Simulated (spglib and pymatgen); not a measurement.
This cell was written in a non-standard basis with a shifted origin.

```
WSeS2Cl5
1.0
   -8.95332     4.87550     0.00000
  -15.67507    -4.87550    12.80262
    8.95332     4.87550     0.00000
Cl S Se W
20 8 4 4
Direct
  0.03167   0.06842   0.69513
  0.89387   0.94462   0.20053
  0.81127   0.02682   0.87393
  0.24057   0.93092   0.09793
  0.24067   0.68242   0.10733
  0.21457   0.70242   0.51403
  0.85927   0.65062   0.77873
  0.35157   0.16432   0.22033
  0.60947   0.41282   0.46893
  0.51247   0.91282   0.87193
  0.14367   0.18242   0.51033
  0.94187   0.56842   0.10533
  0.72147   0.52682   0.28413
  0.51257   0.66432   0.88133
  0.31267   0.44462   0.11933
  0.40157   0.43092   0.75893
  0.44047   0.15062   0.85993
  0.75697   0.20242   0.55643
  0.99617   0.39282   0.42283
  0.53857   0.89282   0.46523
  0.83587   0.90612   0.43383
  0.24137   0.42132   0.36693
  0.04087   0.40612   0.13883
  0.51177   0.17392   0.61233
  0.91727   0.68912   0.54543
  0.13017   0.67392   0.73073
  0.62297   0.92132   0.24853
  0.71227   0.18912   0.84043
  0.15447   0.53652   0.80883
  0.59867   0.05872   0.17043
  0.45687   0.55872   0.52863
  0.29627   0.03652   0.45063
  0.61367   0.03682   0.61433
  0.99107   0.53682   0.49173
  0.13947   0.55842   0.36493
  0.76207   0.05842   0.48753
```

**Question.** Find the space group, the conventional cell and the occupied Wyckoff positions.

**Answer.** Monoclinic, point group 2/m, Pearson symbol mS72; the primitive cell holds 36 atoms. Sites, in one of the equivalent choices of origin:

Space group C2/c (No. 15); a = 17.9066 Å, b = 9.7510 Å, c = 14.4599 Å, α = γ = 90.00°, β = 117.70°

```
atom  site  symmetry       x       y       z
----  ----  --------  ------  ------  ------
W       8f         1  0.4258  0.1887  0.2608
Se      8f         1  0.1512  0.0709  0.7389
S       8f         1  0.4382  0.1025  0.1085
S       8f         1  0.4444  0.3092  0.1237
Cl      8f         1  0.0555  0.0805  0.1333
Cl      8f         1  0.1844  0.0485  0.3848
Cl      8f         1  0.2733  0.2094  0.1470
Cl      8f         1  0.1092  0.7288  0.0952
Cl      8f         1  0.1102  0.4551  0.2292
```

Coordinates from mp-573078 of the Materials Project (computed, not measured). Worked out with spglib and pymatgen to 0.01 Å.
